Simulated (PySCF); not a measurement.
(2R)-2-fluorobutan-1-ol (C₄H₉FO), SMILES C(O)[C@H](F)CC. Atoms are numbered in the order given.

```xyz
15

C     -2.3482     0.2146     0.2959
C     -0.9872     0.4943    -0.3356
C      0.1298    -0.3341     0.2700
F     -0.1182    -1.6849     0.0504
C      1.5058    -0.0225    -0.3139
O      1.8919     1.3109    -0.0749
H     -2.6050    -0.8515     0.2008
H     -3.1422     0.8033    -0.1884
H     -2.3490     0.4668     1.3694
H     -1.0152     0.2832    -1.4188
H     -0.7030     1.5534    -0.2276
H      0.1560    -0.1851     1.3684
H      2.2340    -0.7539     0.0853
H      1.4677    -0.1594    -1.4064
H      2.0846     1.4063     0.8647
```
Charge 0, spin multiplicity 1.

Coordinates come from a ωB97X-D3(BJ)/def2-SVP optimisation. Other conformers were not sampled.

These are PBE/def2-TZVP in PySCF values and carry that method's errors.

ESP charges are fitted to the potential on shells at 1.4 to 2.0 van der Waals radii. Atomic charges (e):

| atom | ESP fit | Löwdin | meta-Löwdin | Mulliken |
|---|---|---|---|---|
| C1 | -0.51 | -0.32 | -0.35 | -0.35 |
| C2 | 0.18 | -0.28 | -0.21 | -0.14 |
| C3 | 0.10 | -0.37 | 0.19 | 0.04 |
| F4 | -0.25 | 0.12 | -0.32 | -0.21 |
| C5 | -0.06 | -0.35 | -0.02 | -0.02 |
| O6 | -0.56 | -0.01 | -0.52 | -0.41 |
| H7 | 0.15 | 0.13 | 0.12 | 0.13 |
| H8 | 0.13 | 0.12 | 0.12 | 0.12 |
| H9 | 0.12 | 0.12 | 0.11 | 0.10 |
| H10 | 0.03 | 0.14 | 0.11 | 0.09 |
| H11 | 0.02 | 0.15 | 0.12 | 0.10 |
| H12 | 0.07 | 0.13 | 0.09 | 0.05 |
| H13 | 0.08 | 0.12 | 0.10 | 0.11 |
| H14 | 0.12 | 0.13 | 0.12 | 0.09 |
| H15 | 0.39 | 0.17 | 0.33 | 0.29 |

Problem. Give the Mayer and Wiberg (Löwdin basis) orders of the bonds. (Estimate from the structure and the level; the computed values follow.)

Solution. 
```json
[
 {"bond": "C1–C2", "Mayer": "1.01", "Wiberg": "1.29"},
 {"bond": "C2–C3", "Mayer": "0.99", "Wiberg": "1.21"},
 {"bond": "C3–F4", "Mayer": "1.03", "Wiberg": "1.60"},
 {"bond": "C3–C5", "Mayer": "0.97", "Wiberg": "1.20"},
 {"bond": "C5–O6", "Mayer": "1.04", "Wiberg": "1.61"},
 {"bond": "C1–H7", "Mayer": "0.97", "Wiberg": "0.90"},
 {"bond": "C1–H8", "Mayer": "0.97", "Wiberg": "0.91"},
 {"bond": "C1–H9", "Mayer": "0.96", "Wiberg": "0.90"},
 {"bond": "C2–H10", "Mayer": "0.94", "Wiberg": "0.83"},
 {"bond": "C2–H11", "Mayer": "0.93", "Wiberg": "0.83"},
 {"bond": "C3–H12", "Mayer": "0.96", "Wiberg": "0.82"},
 {"bond": "C5–H13", "Mayer": "0.95", "Wiberg": "0.87"},
 {"bond": "C5–H14", "Mayer": "0.94", "Wiberg": "0.86"},
 {"bond": "O6–H15", "Mayer": "0.90", "Wiberg": "1.02"}
]
```
